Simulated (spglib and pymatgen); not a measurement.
This cell was written in a non-standard basis with a shifted origin.

```yaml
crystal:
  lattice:
    - [9.22960, 0.00000, 0.00000]
    - [0.00000, 4.61480, 4.61480]
    - [4.61480, 4.61480, 9.22960]
  atoms:
    - { symbol: Cs, position: [0.71126, 0.47930, 0.05814] }
    - { symbol: Cs, position: [0.21126, 0.47930, 0.05814] }
    - { symbol: F, position: [0.67697, 0.84214, 0.62672] }
    - { symbol: F, position: [0.67697, 0.97930, 0.05814] }
    - { symbol: F, position: [0.67697, 0.41072, 0.62672] }
    - { symbol: F, position: [0.24555, 0.54788, 0.48956] }
    - { symbol: F, position: [0.24555, 0.97930, 0.05814] }
    - { symbol: F, position: [0.24555, 0.11646, 0.48956] }
    - { symbol: K, position: [0.96126, 0.97930, 0.05814] }
    - { symbol: V, position: [0.46126, 0.97930, 0.05814] }
```

Find the space group, the conventional cell and the occupied Wyckoff positions.

Cubic, point group m-3m, Pearson symbol cF40; the primitive cell holds 10 atoms. Sites, in one of the equivalent choices of origin:

Space group Fm-3m (No. 225); a = b = c = 9.230 Å, α = β = γ = 90.00°

```
atom  site  symmetry       x       y       z
----  ----  --------  ------  ------  ------
K       4a      m-3m  0.0000  0.0000  0.0000
Cs      8c      -43m  0.2500  0.2500  0.2500
V       4b      m-3m  0.5000  0.5000  0.5000
F      24e      4m.m  0.0000  0.0000  0.2843
```

Coordinates from mp-558895 of the Materials Project (computed, not measured). Worked out with spglib and pymatgen to 0.01 Å.
